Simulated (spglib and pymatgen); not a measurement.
Simulated powder pattern, Fe Kα, λ = 1.93735 Å (kinematic, ideal powder, no thermal factors, no anomalous dispersion; the 14 strongest lines at most, above 1 %, up to 2θ = 90°):

| 2θ (°) | I/Imax (%) |
|---|---|
| 13.40 | 30 |
| 22.96 | 79 |
| 29.97 | 45 |
| 32.95 | 76 |
| 35.95 | 65 |
| 40.76 | 63 |
| 44.74 | 42 |
| 45.33 | 100 |
| 46.92 | 69 |
| 47.67 | 29 |
| 53.03 | 68 |
| 53.55 | 56 |
| 64.63 | 28 |
| 67.89 | 32 |

### Question
Which structure gives this pattern?
A. Er3BeCrS7, P6₃ (No. 173), a = b = 9.5519 Å, c = 5.9504 Å, α = β = 90.00°, γ = 120.00°
B. Nd3BeCrS7, P6₃ (No. 173), a = b = 9.8672 Å, c = 6.0990 Å, α = β = 90.00°, γ = 120.00°
C. Sm3BeCrS7, P6₃ (No. 173), a = b = 9.7956 Å, c = 5.9969 Å, α = β = 90.00°, γ = 120.00°
D. Y3BeCrS7, P6₃ (No. 173), a = b = 9.5886 Å, c = 6.0061 Å, α = β = 90.00°, γ = 120.00°

### Answer
D, Y3BeCrS7, P6₃ (No. 173), a = b = 9.5886 Å, c = 6.0061 Å, α = β = 90.00°, γ = 120.00°

Other candidates: Er3BeCrS7, DFT-relaxed, Materials Project mp-1192242; Sm3BeCrS7, DFT-relaxed, Materials Project mp-1191796; Nd3BeCrS7, DFT-relaxed, Materials Project mp-1190700.

Structure: Materials Project mp-1191316, relaxed with DFT. By spglib and pymatgen, symprec 0.01 Å.
